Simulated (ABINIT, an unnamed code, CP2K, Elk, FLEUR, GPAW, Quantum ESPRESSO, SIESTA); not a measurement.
MgTe (F-43m, 2 atoms in the cell) computed with different codes at matched settings

Self-consistent single point, at a second geometry (lattice scaled by 0.98). First geometry:

```xyz
2
Lattice="0.0000 3.2100 3.2100 3.2100 0.0000 3.2100 3.2100 3.2100 0.0000" Properties=species:S:1:pos:R:3 pbc="T T T"
Mg     0.0000     0.0000     0.0000
Te     1.6050     1.6050     1.6050
```

Shared settings, as the unnamed code writes them: kpoints.mp_grid.grid = 7 7 7; scf.occupations.method = fermi_dirac; scf.occupations.width = 0.05 eV. Potentials and cutoffs stand in the table.

```json
[
 {"code": "FLEUR", "model": "PBE, all-electron FLAPW (FLEUR), scalar-relativistic valence", "ΔF from the first geometry (meV/atom)": "35.3", "pressure (GPa)": "–", "gap on the mesh (eV)": "2.787", "cutoff": "Kmax 4 1/bohr"},
 {"code": "unnamed code", "model": "PBE, default PAW files", "ΔF from the first geometry (meV/atom)": "34.4", "pressure (GPa)": "4.26", "gap on the mesh (eV)": "2.793", "cutoff": "default"},
 {"code": "GPAW", "model": "PBE, GPAW PAW datasets PBE (gpaw-data 1.0.1)", "ΔF from the first geometry (meV/atom)": "33.9", "pressure (GPa)": "4.23", "gap on the mesh (eV)": "2.805", "cutoff": "800 eV"},
 {"code": "CP2K", "model": "PBE, GPW, DZVP-MOLOPT-SR-GTH basis, GTH-PBE potentials (GTH_POTENTIALS)", "ΔF from the first geometry (meV/atom)": "46.2", "pressure (GPa)": "5.31", "gap on the mesh (eV)": "2.614", "cutoff": "grid 1000 Ry"},
 {"code": "SIESTA", "model": "GGA PBE, numerical atomic orbitals DZP, PseudoDojo PBE standard norm-conserving potentials (rewritten from UPF to PSML)", "ΔF from the first geometry (meV/atom)": "46.7", "pressure (GPa)": "5.45", "gap on the mesh (eV)": "3.028", "cutoff": "grid 300 Ry"},
 {"code": "Elk", "model": "PBE, all-electron FP-LAPW, Elk's shipped species files, APW+lo basis with extra local orbitals", "ΔF from the first geometry (meV/atom)": "34.5", "pressure (GPa)": "–", "gap on the mesh (eV)": "2.788", "cutoff": "rgkmax 7.5"},
 {"code": "ABINIT", "model": "PBE, norm-conserving pseudopotentials (PseudoDojo nc-sr-05 PBE standard)", "ΔF from the first geometry (meV/atom)": "34.6", "pressure (GPa)": "4.27", "gap on the mesh (eV)": "2.778", "cutoff": "42 Ha"},
 {"code": "Quantum ESPRESSO", "model": "PBE, SSSP 1.1.2 precision (PBE) pseudopotentials", "ΔF from the first geometry (meV/atom)": "34.5", "pressure (GPa)": "4.25", "gap on the mesh (eV)": "2.791", "cutoff": "50 Ry"}
]
```

A dash marks a value that a program does not give, or that is left out as unsure.

Gaps are read on the mesh.

On the unnamed code's run: spin-orbit coupling is off.

The spread over the programs that give each value: ΔF from the first geometry within 12.8 meV/atom; pressure within 1.22 GPa; gap on the mesh within 0.414 eV.

CP2K and SIESTA use small atom-centred bases, whose incompleteness enters pressures, forces and empty levels differently from a plane-wave cutoff. FLEUR and Elk treat all electrons, but the usual bases taken here (sphere radii, linearisation, local orbitals, empty states) were not tested for convergence, so the values are no reference for the others. The unnamed code's pressure is given at a fixed set of plane waves, as the other plane-wave codes print theirs. In the pressure, CP2K (by 1.05) and SIESTA (by 1.19) lie more than 1 GPa from the median of the plane-wave programs. In the gap, CP2K (by 0.178) and SIESTA (by 0.236) lie more than 0.12 eV from the median of the plane-wave programs.

The starting cell has typed, rounded lattice constants, without a prior relaxation at this level. For this run, on top of that: lattice scaled by 0.98.

Keys are those of the unnamed code.
